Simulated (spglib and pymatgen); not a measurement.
HoRhO3 structure problem

Space group Pnma (No. 62); a = 5.740 Å, b = 7.550 Å, c = 5.203 Å, α = β = γ = 90.00°

```csv
atom,site,symmetry,x,y,z
Ho,4c,.m.,0.4158,0.2500,0.0301
Rh,4a,-1,0.0000,0.0000,0.0000
O,8d,1,0.1892,0.0624,0.3246
O,4c,.m.,0.0532,0.2500,0.8647
```

### Question
List the strongest reflections for Fe Kα radiation (λ = 1.93735 Å).

### Answer
Simulated powder pattern, Fe Kα, λ = 1.93735 Å (kinematic, ideal powder, no thermal factors, no anomalous dispersion; the 30 strongest lines at most, above 1 %, up to 2θ = 90°):

```tsv
2θ (°)	I/Imax (%)	hkl
26.14	2.7	(011)
29.11	1.5	(101)
29.74	2.6	(020)
32.78	22	(111)
39.45	17	(200)
42.10	100	(121)
42.34	14	(210)
43.73	24	(002)
50.75	5.6	(112)
53.77	1.6	(022)
54.73	8.5	(131)
55.17	2.0	(221)
60.34	12	(202)
61.58	7.6	(230)
61.75	13	(040)
62.49	12	(212)
65.29	4.1	(301)
67.35	15	(311)
68.32	1.6	(132)
69.94	1.4	(013)
73.36	4.2	(321)
73.38	2.3	(113)
75.79	6.9	(240)
78.55	5.2	(232)
78.70	11	(042)
79.20	19	(123)
83.01	8.0	(331)
86.81	2.6	(410)
87.09	1.5	(151)
89.06	1.6	(223)
```

The structure is the DFT-relaxed one (GGA, GGA+U or r2SCAN) of Materials Project entry mp-1212108. By spglib and pymatgen, symprec 0.01 Å.
